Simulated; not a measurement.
# Is LaInCu in the AlB2 type a stable metal?, part 2 of 2

The plan: relax LaInCu in the AlB2 type, check its phonons, and, if the lattice is stable, compute its Eliashberg function and ρ(T).

DFT PBEsol, scalar-relativistic, plane waves, PAW; PAW set soft_1.

So far. Step 2 (Relaxing cell and atoms): The largest force is now zero by symmetry and the largest stress component 0.0037 GPa. Step 3 (Relaxing tightly for phonons): The largest force is now zero by symmetry and the largest stress component 0.0019 GPa, small enough for phonons. The relaxed cell has a = 4.710, c = 3.660 Å (conventional setting).

The structure was built from a prototype and need not be the compound's stable phase.

### 4. Lattice stability: q 2×2×2, k 4×4×4

Before any scattering is computed, the phonons show whether the structure is a minimum.

File input.yaml:

```yaml
crystal:
  lattice:
    - [4.7096215207, 0.0, 0.0]
    - [-2.3548107603, 4.0786518792, 0.0]
    - [0.0, 0.0, 3.6598153658]
  atoms:
    - { symbol: La, position: [0.0, 0.0, 0.0] }
    - { symbol: In, position: [0.3333333333, 0.6666666667, 0.5] }
    - { symbol: Cu, position: [0.6666666667, 0.3333333333, 0.5] }
kpoints:
  mp_grid: { grid: [4, 4, 4] }
hamiltonian:
  xc: pbesol
  pseudopotentials: { kind: paw, paw: { folder: soft_1 }, xc_functional: pbe }
scf:
  occupations: { method: methfessel_paxton, width: 0.2 }
output:
  eigenvalues: true
phonons:
  method: dfpt
  qmesh: [2, 2, 2]
  temperatures: { t_max: 1000, t_step: 50 }
  qpath:
    path:
      - [[0.0, 0.0, 0.0], [0.5, 0.0, 0.0], [0.33333333, 0.33333333, 0.0], [0.0, 0.0, 0.0], [0.0, 0.0, 0.5], [0.5, 0.0, 0.5], [0.33333333, 0.33333333, 0.5], [0.0, 0.0, 0.5]]
      - [[0.5, 0.0, 0.5], [0.5, 0.0, 0.0]]
      - [[0.33333333, 0.33333333, 0.5], [0.33333333, 0.33333333, 0.0]]
    npoints: 10
```

Run with:

```
> dft run input.yaml --threads 4 --pin off --max-ram 12288MiB --backend cpu --events-out ev --progress --plain --runs-dir out
```

Numbers of over 12 decimals in the logs are rounded to 6 here.

Output:

```text
[...]
Crystal: 3 atoms, lattice volume = 70.301 Å³
Basis set: ecut = 420 eV, 1339 PW (Γ), exchange–correlation on 64×64×50 points (8 copies of the dense FFT grid, shifted against one another)
Bands: 26, of which v1, the nominal top of the filled ones, is band 22 counted from 1 (21 counted from 0)
Symmetry: 12 space group operations
k-points: 12 of 64 (time reversal used)
[...]
SCF iter   1: F=—  HF=-18296.540504 eV  |F-HF|=—  |Δ(HF+E_count)|=         —  Δρ=1.20e0  dr2=1.05e3  ethr=3.10e-3  ⟨swp⟩=4.9  Hψ=2350  notcnv=0
[...]
SCF iter  19: F=-18276.648907 eV  HF=-18276.648907 eV  |F-HF|=7.28e-12  |Δ(HF+E_count)|=    0.00e0  S|Δr|=    0.00e0  Δρ=2.63e-8  dr2=5.94e-13  ethr=1.00e-12  ⟨swp⟩=11.7  Hψ=2421  notcnv=0
SCF 1 converged in 19 iterations: F = -18276.648907 eV  dr2 = 5.94e-13
[...]
phonons: the bands overlap, so this run is a metal and interpolates without the dipole-dipole term. If the crystal is really an insulator or semiconductor, its LO-TO splitting is missing
NSCF: frozen V_eff on 12 k-points
[...]
DFPT response loops at q = (0, 0, 0) (fractional): preconditioner auto → Kerker (q_TF=auto, 2.514 Å⁻¹) (partly filled bands, converged f_vac=0.000); β = 1.00, the filter's whole step (`scf.mixing.beta` (0.50) is not read by the response loops under this deck's `scf.mixing.preconditioner`; to damp them name `kerker` or `kerker_dos`, under which they read `scf.mixing.beta`, and type it under 1.00, their step now; both keys bind the ground state too); Broyden in place of MSR1
[...]
SCF converged after 19 iterations
Stability not checked: this state was not tested for a lower state beside it, because cold or Methfessel-Paxton smearing, or corrected tetrahedra, fill the levels in a way that the test cannot read (fill_not_monotonic; see scf.lower_state_search)
Free energy (F): -18276.648907 eV
[...]
Internal energy: -18276.637957 eV  (E = F + TS)
E sigma→0 (E₀):  -18276.646170 eV
Entropy (-TS):   -0.010950 eV (-3.650 meV/atom)
Fermi energy:    12.135758 eV
[...]
--- Band table (eV; the first three rows and the last of 12) ---
  k-point 0: bands = [... 18 lower, 9.5104, 11.3045, 11.3045, 12.0750, 13.0480, 14.0600, 14.0600, 14.0926, ... 12 higher]
  k-point 1: bands = [... 18 lower, 9.4296, 11.7366, 12.0219, 12.0219, 13.3121, 13.5894, 13.5894, 13.7676, ... 12 higher]
  k-point 2: bands = [... 18 lower, 9.3037, 9.9041, 12.8878, 12.8878, 13.2852, 13.2852, 13.7848, 14.1838, ... 12 higher]
  k-point 11: bands = [... 18 lower, 9.6268, 9.9917, 11.0142, 12.1008, 12.1502, 14.0048, 14.1724, 14.2347, ... 12 higher]
--- Phonons (Γ-DFPT): 6 representative perturbations + reference (Σ response iterations 19) ---
  ASR residual: 4.330e-5 → 0.000e0 eV/Å²; symmetrization residual: 7.697e-6 eV/Å²
  ASR residual per site (eV/Å²): 2.13e-5 1.65e-5 4.33e-5
  Γ frequencies (cm⁻¹): 0.00 0.00 0.00 90.91 107.49 107.49 108.82 161.81 161.81
--- Phonons (arbitrary-q DFPT): 4 irreducible q on the 2×2×2 mesh ---
  q = [0.0000, 0.0000, 0.0000] (star 1, of the zone-centre solve; hermiticity 2.43e-6, symmetrization 2.91e-10): -0.00 0.00 0.00 90.91 107.49 107.49 108.82 161.81 161.81
  q = [0.0000, 0.0000, -0.5000] (star 1, 6 solved perturbations in 99 linear systems a pass and spin channel, the states on 21 of 64 k-point pairs; hermiticity 2.24e-6, symmetrization 2.57e-9): -31.67 49.78 80.38 80.38 85.29 85.29 120.50 160.17 160.17
  q = [0.0000, -0.5000, 0.0000] (star 3, 9 solved perturbations on 21 of 64 k-point pairs; hermiticity 5.45e-4, symmetrization 2.73e-4): 38.27 66.53 82.72 84.41 94.67 105.55 125.59 141.51 165.27
[...]
sum rule: each row above includes the acoustic sum rule's correction from the zone centre's row sums; it moved no ω² by more than (0.43 cm⁻¹)²
  mesh force constants: q→R imaginary residual 3.96e-17; ASR residual 4.330e-5 → 0.000e0 eV/Å²; symmetrization residual 3.553e-15 eV/Å²
  interpolated dispersion: 93 rows × 9 modes
  density of states and harmonic sums: on the 16×16×18 q-mesh, interpolated from the force constants of a 2×2×2 supercell (no non-analytic term)
  largest difference from the sums on the solved wave vectors: F 2.13e-1 eV, S 2.73e-4 and C_V 6.49e-5 eV/K
  zero-point energy: 0.050149 eV/cell   skipped modes (ω ≤ 0): 278, of them read as no rigid motion or as one in doubt: 275 (9.323e-1 modes/cell left out, lowest -75.26 cm⁻¹)   left out of the sums: 1.04e-1 of the cell's modes: C_V's classical limit lies that fraction below 3 k_B per atom; for a crystal, a wire or a layer, F and S can be off by more, and a phonons.interpolated_qmesh denser along its periods is the remedy for the sampling
```

Elapsed: 48 s, on 4 threads of Arm Neoverse V1, shared host; peak memory 0.61 GiB.

The column dr2 measures how far the density is from self-consistency, as an energy; F and HF (Harris–Foulkes) agree once it is small.

Numbers from this step:

* share of imaginary modes in the plain interpolation between solved wavevectors: 0.099
* highest frequency, solved or plainly interpolated: 168.6 cm⁻¹

Solved on the 2×2×2 mesh alone; all other wavevectors are interpolated. The phonon branches at the labelled points (cm⁻¹):

```tsv
point	branch 1	branch 2	branch 3	branch 4	branch 5	branch 6	branch 7	branch 8	branch 9
Γ	0	0	0	91	108	108	109	162	162
halfway	28	44	65	87	104	106	107	156	164
M	38	66	83	84	95	106	126	142	165
halfway	42	70	84	85	93	99	128	146	162
K	45	73	85	89	89	92	131	152	157
halfway	33	50	72	86	102	103	111	156	163
Γ	0	0	0	91	108	108	109	162	162
halfway	44	47	47	65	102	102	109	161	161
A	-32	50	80	80	85	85	120	160	160
halfway	-49	-17	49	86	88	95	120	157	160
L	-73	-55	-29	90	91	104	123	152	160
halfway	-74	-62	-35	93	98	104	124	141	166
H	-76	-68	-39	97	103	106	126	130	169
halfway	-54	-26	31	88	91	97	120	152	163
A	-32	50	80	80	85	85	120	160	160
jump to L	-73	-55	-29	90	91	104	123	152	160
halfway	-30	43	60	61	98	104	125	148	163
M	38	66	83	84	95	106	126	142	165
jump to H	-76	-68	-39	97	103	106	126	130	169
halfway	-24	23	51	71	99	103	130	143	164
K	45	73	85	89	89	92	131	152	157
```

The phonon branches as a text plot (rows in cm⁻¹):

```
    164 |********* *********************************************
    153 |  ***    ******            *****      **  ***         **
    143 |     ****                       *   **       ****  ***
    133 |        ***                      ***             *******
    123 |     ***   **          ***************************
    113 |** **        ** **   **
    102 |*********   **********      **********    ************
     92 |***  ******** *****   **  **************  *   *****   **
     82 |   ***********     *    *****          *****  ***  *  **
     72 |   *   ***** *      *  *  *            *    * *     ****
     62 |    ***     * *       *                      *  *    **
     52 |  **         * *     ****  *             *  * **    ***
     41 |     ******** *     *    *              *    ****  *   *
     31 | ****        ***   *  *   * *         *              *
     21 | **            ** *                    *            *
     11 |**              *                           *
      1 |                 *                         *
     -9 |
    -20 |                           **                       *
    -30 |                       ***   ****   *** ***  *    *
    -40 |                          *  *   ***   *         * *
    -50 |                           *  *     * *   ***
    -60 |                            *  ***   *            *
    -70 |                             ********     **     **
         Γ     M   K      Γ      A     L   H     A|L    M|H     K
```

Lowest modes at the softest wavevector of the mesh. The modes at q = (0.000, 0.500, 0.500) (shares of kinetic energy by element, %) (negative means imaginary):

```tsv
mode	frequency (cm⁻¹)	La %	In %	Cu %
1	-73.3	8	83	9
2	-54.9	73	27	0
3	-28.8	0	9	91
4	90.3	100	0	0
5	91.0	0	50	50
6	104.5	92	7	1
```

Displacements in mode 1 (-73.3 cm⁻¹), the largest set to 1, in the home cell:
```
La1  0.00 -0.28  0.00
In2  0.00  0.00 -1.00
Cu3  0.00  0.00 -0.44
```

Displacements in mode 6 (104.5 cm⁻¹), the largest set to 1, in the home cell:
```
La1  0.00  1.00  0.00
In2  0.00  0.00 -0.31
Cu3  0.00  0.00 -0.12
```

Among the solved wavevectors the lowest mode, translations apart, is -73.3 cm⁻¹, imaginary.

### 5. Phonons by linear response: q 3×3×2, k 6×6×6

An imaginary mode on so few k-points may come from the sampling, so the phonons are repeated with another q and k mesh.

input.yaml: that of step 4 with these lines changed.

```diff
@@ -10,3 +10,3 @@
 kpoints:
-  mp_grid: { grid: [4, 4, 4] }
+  mp_grid: { grid: [6, 6, 6] }
 hamiltonian:
@@ -20,3 +20,3 @@
   method: dfpt
-  qmesh: [2, 2, 2]
+  qmesh: [3, 3, 2]
   temperatures: { t_max: 1000, t_step: 50 }
```

Output:

```text
[...]
Crystal: 3 atoms, lattice volume = 70.301 Å³
Basis set: ecut = 420 eV, 1339 PW (Γ), exchange–correlation on 64×64×50 points (8 copies of the dense FFT grid, shifted against one another)
Bands: 26, of which v1, the nominal top of the filled ones, is band 22 counted from 1 (21 counted from 0)
Symmetry: 12 space group operations
k-points: 28 of 216 (time reversal used)
[...]
SCF iter   1: F=—  HF=-18296.540149 eV  |F-HF|=—  |Δ(HF+E_count)|=         —  Δρ=1.20e0  dr2=1.05e3  ethr=3.10e-3  ⟨swp⟩=4.9  Hψ=5448  notcnv=0
[...]
SCF iter  19: F=-18276.728905 eV  HF=-18276.728905 eV  |F-HF|=0.00e0  |Δ(HF+E_count)|=  3.64e-12  S|Δr|=    0.00e0  Δρ=2.71e-8  dr2=6.75e-13  ethr=1.00e-12  ⟨swp⟩=11.4  Hψ=5740  notcnv=0
SCF 1 converged in 19 iterations: F = -18276.728905 eV  dr2 = 6.75e-13
[...]
SCF converged after 19 iterations
[...]
Free energy (F): -18276.728905 eV
[...]
Internal energy: -18276.731928 eV  (E = F + TS)
E sigma→0 (E₀):  -18276.729661 eV
Entropy (-TS):   0.003023 eV (1.008 meV/atom)
Fermi energy:    12.115405 eV
[...]
--- Band table (eV; the first three rows and the last of 28) ---
  k-point 0: bands = [... 18 lower, 9.4672, 11.3073, 11.3073, 12.0379, 13.0338, 14.0193, 14.0193, 14.0576, ... 12 higher]
  k-point 1: bands = [... 18 lower, 9.4354, 11.6407, 11.6407, 12.2732, 13.1580, 13.6366, 13.8466, 13.8466, ... 12 higher]
  k-point 2: bands = [... 18 lower, 9.3330, 10.8061, 12.4988, 12.4988, 13.2279, 13.2279, 13.5130, 13.9686, ... 12 higher]
  k-point 27: bands = [... 18 lower, 9.4759, 9.8956, 11.1213, 12.1919, 12.5539, 14.0613, 14.1341, 14.1564, ... 12 higher]
[...]
ASR residual: 3.307e-5 → 0.000e0 eV/Å²; symmetrization residual: 1.630e-5 eV/Å²
  ASR residual per site (eV/Å²): 1.35e-5 2.56e-5 3.31e-5
  Γ frequencies (cm⁻¹): 0.00 0.00 0.00 106.58 113.21 113.21 125.79 165.54 165.54
--- Phonons (arbitrary-q DFPT): 6 irreducible q on the 3×3×2 mesh ---
[...]
interpolated dispersion: 93 rows × 9 modes
[...]
```

Run time: 3 min. Hardware: 4 threads; peak memory 0.93 GiB; 12 min of CPU time.

Numbers from this step:

```yaml
share_of_imaginary_modes_in_the_plain_interpolation_between_solved_wavevectors: 0.0373
highest_frequency_solved_or_plainly_interpolated: 174 cm⁻¹
```

Solved on the 3×3×2 mesh alone; all other wavevectors are interpolated. Phonon branches along the path, in cm⁻¹:

```tsv
point	branch 1	branch 2	branch 3	branch 4	branch 5	branch 6	branch 7	branch 8	branch 9
Γ	0	0	0	107	113	113	126	166	166
halfway	36	39	72	102	111	115	115	161	167
M	49	69	94	95	102	108	132	146	168
halfway	54	73	94	95	100	105	131	150	167
K	59	79	93	98	98	100	131	155	163
halfway	42	46	78	102	110	112	116	159	168
Γ	0	0	0	107	113	113	126	166	166
halfway	41	46	46	77	106	106	116	164	164
A	-9	65	79	79	87	87	104	163	163
halfway	-26	47	70	83	90	98	117	162	162
L	-53	52	56	88	94	107	130	158	162
halfway	-56	48	53	92	103	108	129	145	170
H	-60	43	51	96	108	114	132	133	174
halfway	-35	48	64	86	95	100	118	156	166
A	-9	65	79	79	87	87	104	163	163
jump to L	-53	52	56	88	94	107	130	158	162
halfway	34	66	70	81	105	106	131	152	165
M	49	69	94	95	102	108	132	146	168
jump to H	-60	43	51	96	108	114	132	133	174
halfway	40	59	73	80	108	110	131	146	169
K	59	79	93	98	98	100	131	155	163
```

The phonon branches as a text plot (rows in cm⁻¹):

```
    169 |*********  **********          ********      **********
    159 |  ***    **  ***     **********       *******          *
    150 |     ********                  **   **      *****   ****
    140 |                                 * *              **
    130 |     *******     *           *******      **************
    120 |*****       ***** ***      **       ***
    111 |********    ***********  **  *******   ** ************
    101 | ***************  *  ****  **   * * ***  * ******     **
     91 |    *********      **  *********** ********   *****   **
     82 |   *     **  *          *****         ****** **    *****
     72 |     ****  *           *   *           *    **  *  ****
     62 |  *      ** * *      ****   *        **  ***** *    ****
     52 |    *****  **  *     *   ** *********** * **  ******
     43 |   **        *       **    *     ***   *         ** *
     33 | **           *    **                        *
     23 |               ** **
     13 |**              * *    * **            **
      4 |*                *
     -6 |                        *                *  *      *
    -16 |
    -26 |                           *
    -35 |                            *         *
    -45 |                             *       *     *
    -55 |                              *******     *      **
         Γ     M   K      Γ      A     L   H     A|L    M|H     K
```

Lowest modes at the softest wavevector of the mesh. Modes at q = (0.333, 0.333, 0.500), with each element's share of the kinetic energy (negative means imaginary):

```tsv
mode	frequency (cm⁻¹)	La %	In %	Cu %
1	-59.6	22	78	0
2	43.4	65	33	2
3	51.1	2	0	98
4	96.2	98	0	2
5	107.8	78	22	0
6	113.5	18	15	67
```

Displacements in mode 1 (-59.6 cm⁻¹), the largest set to 1, in the home cell (x, y, z of the real part, then of the imaginary part):
```
La1  0.00 -0.34  0.00  0.34  0.00  0.00
In2  0.00  0.00 -1.00  0.00  0.00  0.00
Cu3  0.00  0.00  0.00  0.00  0.00  0.00
```

Displacements in mode 4 (96.2 cm⁻¹), the largest set to 1, in the home cell (x, y, z of the real part, then of the imaginary part):
```
La1  0.87  0.50  0.00  0.50 -0.87  0.00
In2  0.00  0.00  0.00  0.00  0.00  0.00
Cu3  0.00  0.00 -0.27  0.00  0.00  0.00
```

The modes has structure finer than the step of the table below, so its rows give means over 10 cm⁻¹, whole bins alone (the curve runs from -68.3 to 189 cm⁻¹). Peaks (cm⁻¹: height): Cu 53.0: 0.0226, 77.2: 0.0209, 107.9: 0.0502, 128.9: 0.0469, 166.1: 0.0613; In -29.5: 0.0107, 106.3: 0.0308, 166.1: 0.0815; La 106.3: 0.0717, 166.1: 0.0144.

Phonopy on the run's constants, 13x13x15 mesh, Gaussian sigma 2.0 cm⁻¹. Table of modes by wavenumber; means over each step; values in 1/cm⁻¹/cell:

```tsv
wavenumber (cm⁻¹)	Cu	In	La
-60	3.8e-5	0.00163	4.6e-4
-50	3.0e-4	0.00679	0.00196
-40	2.6e-4	0.00472	0.00146
-30	3.9e-4	0.00762	0.00282
-20	1.7e-4	0.00221	9.6e-4
-10	4.6e-5	0.00120	3.0e-4
0	8.1e-5	3.9e-4	2.6e-4
10	0.00107	0.00484	0.00313
20	0.00168	0.00678	0.00556
30	0.00178	0.00794	0.00648
40	0.00249	0.00710	0.00882
50	0.0159	0.0156	0.0234
60	0.0179	0.0178	0.0283
70	0.0135	0.0140	0.0253
80	0.0166	0.0143	0.0260
90	0.0241	0.0155	0.0315
100	0.0380	0.0272	0.0442
110	0.0376	0.0207	0.0478
120	0.0275	0.0102	0.0140
130	0.0311	0.00512	0.00463
140	0.00171	0.00342	5.9e-4
150	0.0102	0.0253	0.00714
160	0.0306	0.0423	0.00744
170	0.0269	0.0370	0.00734
180	1.6e-4	2.6e-4	7.7e-5
```

No LO-TO term; unit eigenvectors of the mass-weighted matrix. Modes at Γ, with each element's share of the kinetic energy:

```tsv
mode	frequency (cm⁻¹)	symmetry	La %	In %	Cu %
1	0.0	unnamed	44	36	20
2	0.0	unnamed	44	36	20
3	0.0	unnamed	44	36	20
4	106.6	A2''	4	19	77
5	113.2	E'	51	10	39
6	113.2	E'	51	10	39
7	125.8	A2''	52	45	3
8	165.5	E'	5	53	41
9	165.5	E'	5	53	41
```

Displacements in mode 4 (106.6 cm⁻¹), the largest set to 1:
```
La1  0.00  0.00 -0.15
In2  0.00  0.00 -0.37
Cu3  0.00  0.00  1.00
```

Displacements in mode 7 (125.8 cm⁻¹), the largest set to 1:
```
La1  0.00  0.00  0.98
In2  0.00  0.00 -1.00
Cu3  0.00  0.00 -0.34
```

Among the solved wavevectors the lowest mode, translations apart, is -59.6 cm⁻¹, imaginary.

### 6. Results

- phonon run of the rows without a label of their own: PBEsol, q 3×3×2, k 6×6×6
- softest mode on the q mesh: -59.6 cm⁻¹ at q = (0.333, 0.333, 0.5)
- highest frequency, solved or plainly interpolated: 174 cm⁻¹

**Reading.** The lattice is dynamically unstable at this level: a mode at q = (0.333, 0.333, 0.5) is imaginary, 59.6i cm⁻¹, so no harmonic coupling constant or resistivity is defined for this structure. These meshes are coarse, and single modes of a metal can move by tens of cm⁻¹ with the k mesh. The coarser mesh found an imaginary mode at another wavevector, which this mesh lacks. The phonon runs are not spin-polarised. The PAW files were made for PBE; under other functionals the run regenerates their frozen core. The structure was built by hand as an ordered model, and its stability against other phases was not tested.

[Logs are printed without paths, hosts, clocks, repeated set-up lines and the standing remarks that a program may print on its own settings, such as how far it seeks lower states.]

[Hosts, paths, dates, database ids (printed as entryN), source tags and the programs' standing remarks are cut or masked in the printed files.]
